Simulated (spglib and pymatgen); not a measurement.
An unreduced description of a crystal follows.

```xyz
28
Lattice="11.9276 3.8870 14.0843 0.0000 3.8870 14.0843 0.0000 -3.8870 0.0000" Properties=species:S:1:pos:R:3 pbc="T T T"
Lu     9.8857     2.7025    22.8725
Lu     5.6406     0.7589     8.9813
Lu     9.5750     2.7025    16.0234
Lu     3.6112     2.7025    11.7590
Lu     5.3299     0.7589    15.8303
Lu    11.6044     4.6460    18.8011
Lu    11.2937     4.6460    26.0364
Lu     3.9219    -1.1846     4.9099
Pb     1.5155     0.7589    15.0913
Pb     7.4793     0.7589    12.6911
Pb     7.7362     2.7025    19.7332
Pb     1.7724    -1.1846     8.0492
S     10.2280     0.7589    14.3809
S      8.1667     4.6460    22.1250
S      4.2642     0.7589    13.4015
S      6.1053     2.7025    10.7880
S      2.2029     0.7589     5.6574
S     10.9513     2.7025    20.4436
S      5.6897     4.6460    18.4534
S     11.6535     4.6460    23.4133
S      1.0851     2.7025    12.6995
S      7.0489     2.7025    15.0829
S      9.1103     4.6460    17.8301
S      3.1465     0.7589     9.9522
S      3.5621     2.7025    16.3712
S      9.5259     2.7025    11.4112
S      4.9875    -1.1846     7.3388
S      0.1415    -1.1846     2.9101
```

### Question
Find the space group, the conventional cell and the occupied Wyckoff positions.

### Answer
Orthorhombic, point group mmm, Pearson symbol oP28; the primitive cell holds 28 atoms. Sites, in one of the equivalent choices of origin:

Space group Pnma (No. 62); a = 11.928 Å, b = 3.887 Å, c = 14.084 Å, α = 90.00°, β = 90.00°, γ = 90.00°

| atom | site | symmetry | x | y | z |
|---|---|---|---|---|---|
| Lu | 4c | .m. | 0.0590 | 0.7500 | 0.1123 |
| Lu | 4c | .m. | 0.4149 | 0.2500 | 0.0986 |
| Pb | 4c | .m. | 0.2392 | 0.7500 | 0.3352 |
| S | 4c | .m. | 0.2031 | 0.2500 | 0.1654 |
| S | 4c | .m. | 0.1240 | 0.2500 | 0.4703 |
| S | 4c | .m. | 0.0303 | 0.2500 | 0.7152 |
| S | 4c | .m. | 0.4108 | 0.2500 | 0.4261 |

Coordinates from mp-1192803 of the Materials Project (computed, not measured). Worked out with spglib and pymatgen to 0.01 Å.
